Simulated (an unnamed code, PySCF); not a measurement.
Gas-phase reaction (SMILES): CC(C)C=O -> C[CH]C + [CH]=O; the C-C bond at the site shown breaks (other sites are not compared here).

Each molecule is optimised on its own at B3LYP-D3(BJ)/def2-TZVP (unnamed code), one conformer each, not searched for the lowest. Cores are frozen in the correlated levels unless marked. Open shells are spin-unrestricted. No spin-orbit coupling. No relativistic terms. CBS(X,Y): correlation extrapolated as X^-3; Hartree-Fock from the larger set. [CCSD(T)-MP2]/basis is that difference in the basis named. Thermal terms are rigid-rotor harmonic-oscillator values from B3LYP-D3(BJ) frequencies (PySCF) at 298.15 K and 1 atm. 1 Eh = 627.5095 kcal/mol. Electronic entropy comes from spin alone.

```csv
species,"E, RI-MP2/CBS(cc-pVTZ,cc-pVQZ)+[CCSD(T)-MP2]/cc-pVTZ (unnamed code) (Eh)","E, r2SCAN-D4/def2-TZVPD (unnamed code + dftd4) (Eh)",H - E (Eh),G - E (Eh)
CC(C)C=O,-232.18815,-232.41229,0.11953,0.08295
C[CH]C,-118.30800,-118.44285,0.09378,0.06039
[CH]=O,-113.73913,-113.84182,0.01675,-0.00871
```

**Question.** Work out ΔE and ΔH, ΔG, ΔS and the equilibrium constant at 298.15 K at the first level, then ΔH at the second.

**Answer.** 
1. ΔE = [(-118.30800) + (-113.73913)] - [(-232.18815)] = 0.14102 Eh = 88.5 kcal/mol at RI-MP2/CBS(cc-pVTZ,cc-pVQZ)+[CCSD(T)-MP2]/cc-pVTZ.
2. The terms H - E add up to -0.00900 Eh, so ΔH = (0.14102 + (-0.00900))×627.5095 = 82.8 kcal/mol.
3. The terms G - E add up to -0.03127 Eh, so ΔG = 68.9 kcal/mol, and ΔS = (-0.00900 - (-0.03127))×627509.5/298.15 = 46.9 cal/(mol K).
4. log10 K = -ΔG/(RT ln 10) = -50.5, with RT ln 10 = 1.3642 kcal/mol.
5. With ΔH and ΔS taken as constant, ΔG changes sign near ΔH/ΔS = 1770 K, a rough figure that leaves out heat capacities.
6. At r2SCAN-D4/def2-TZVPD the same steps give ΔE = 80.1 and ΔH = 74.4 kcal/mol, a shift of -8.4 from the first level.
7. Tabulated enthalpies of formation (CC(C)C=O -51.6 kcal/mol, CRC Handbook; C[CH]C 21.5 kcal/mol, G2/97 table; [CH]=O 10.0 kcal/mol, G2/97 table) give ΔH = 83.1, so the errors are -0.3 and -8.7 kcal/mol; the tables hold anharmonic motion, scalar relativity, spin-orbit effects, and any other conformers, which both levels lack, and core correlation, which the frozen-core level lacks. G2/97 and CRC values are older and not checked against later work.
